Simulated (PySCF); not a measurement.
The numbers are results of PBE0-D3(BJ)/def2-TZVP // PBE-D3(BJ)/def2-SVP (PySCF), not measurements. All species are isolated molecules in the gas phase. One relaxed conformer stands for a flexible species; it need not be the lowest. Excitations are Tamm–Dancoff values on a coarser integration grid. The basis has no diffuse functions, so Rydberg states are missing or too high.

Reference species (SMILES): `[F][GeH2][GeH2][GeH2][GeH2][GeH2][GeH2][F]` (neutral, multiplicity 1).

```yaml
brightest of the four lowest singlets (TDA): 5.30 eV
S1 excitation (TDA): 5.30 eV
HOMO: -7.54 eV
```

Changed species: `[F][GeH2][GeH2][GeH2][GeH2][GeH2][F]` (n = 5; the reference has n = 6).

### Question
What does the change do to the brightest of the four lowest singlets (TDA), S1 excitation (TDA) and HOMO?

### Answer
the brightest of the four lowest singlets (TDA) rises by 0.19 eV, to 5.49 eV; the S1 excitation (TDA) rises by 0.19 eV, to 5.49 eV; the HOMO falls by 0.18 eV, to -7.72 eV.
